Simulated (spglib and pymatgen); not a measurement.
## NiGe$_{2}$ in Cmce

Space group Cmce (No. 64); a = 10.837 Å, b = 5.726 Å, c = 5.741 Å, α = β = γ = 90.00°

| atom | site | symmetry | x | y | z |
|---|---|---|---|---|---|
| Ni | 8d | 2.. | 0.1153 | 0.0000 | 0.0000 |
| Ge | 8f | m.. | 0.0000 | 0.1549 | 0.3427 |
| Ge | 8e | .2. | 0.2500 | 0.2449 | 0.2500 |

In the conventional cell, repeated periodically, the Ni atom at (0.1153, 0.0000, 0.0000) of the first cell is replaced by Sc; no atom relaxes.

Q: Give the symmetry of the changed crystal and its independent sites.

A: Monoclinic, point group 2 (order 2, from 8), Pearson symbol mP24. Sites in one of the equivalent settings:

Space group P2 (No. 3); a = 5.7261 Å, b = 10.8367 Å, c = 5.7413 Å, α = 90.00°, β = 90.00°, γ = 90.00°

```csv
atom,site,symmetry,x,y,z
Sc,1a,2,0.0000,0.8847,0.0000
Ni,1c,2,0.5000,0.6153,0.0000
Ni,1b,2,0.0000,0.6153,0.5000
Ni,1d,2,0.5000,0.8847,0.5000
Ge,2e,1,0.1549,0.0000,0.3427
Ge,2e,1,0.6549,0.0000,0.1573
Ge,2e,1,0.7551,0.7500,0.7500
Ge,2e,1,0.2551,0.7500,0.7500
Ni,1c,2,0.5000,0.3847,0.0000
Ni,1a,2,0.0000,0.1153,0.0000
Ni,1d,2,0.5000,0.1153,0.5000
Ni,1b,2,0.0000,0.3847,0.5000
Ge,2e,1,0.6549,0.5000,0.3427
Ge,2e,1,0.1549,0.5000,0.1573
Ge,2e,1,0.7449,0.2500,0.2500
Ge,2e,1,0.2449,0.2500,0.2500
```

Structure: Materials Project mp-29900, relaxed with DFT. Worked out with spglib and pymatgen to 0.01 Å.
